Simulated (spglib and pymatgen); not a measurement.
Space group P6₃/mmc (No. 194); a = 5.163 Å, b = 5.163 Å, c = 10.223 Å, α = 90.00°, β = 90.00°, γ = 120.00°

```
atom  site  symmetry       x       y       z
----  ----  --------  ------  ------  ------
Na      4f       3m.  0.3333  0.6667  0.0784
Tl      2b      -6m2  0.0000  0.0000  0.2500
Tl      2d      -6m2  0.6667  0.3333  0.2500
```

Q: Expand the sites to the full conventional cell.

A: 8 atoms, in fractional coordinates:

| atom | x | y | z |
|---|---|---|---|
| Na | 0.3333 | 0.6667 | 0.0784 |
| Na | 0.3333 | 0.6667 | 0.4216 |
| Na | 0.6667 | 0.3333 | 0.5784 |
| Na | 0.6667 | 0.3333 | 0.9216 |
| Tl | 0.0000 | 0.0000 | 0.2500 |
| Tl | 0.0000 | 0.0000 | 0.7500 |
| Tl | 0.3333 | 0.6667 | 0.7500 |
| Tl | 0.6667 | 0.3333 | 0.2500 |

Structure: Materials Project mp-1079298, relaxed with DFT. Worked out with spglib and pymatgen to 0.01 Å.
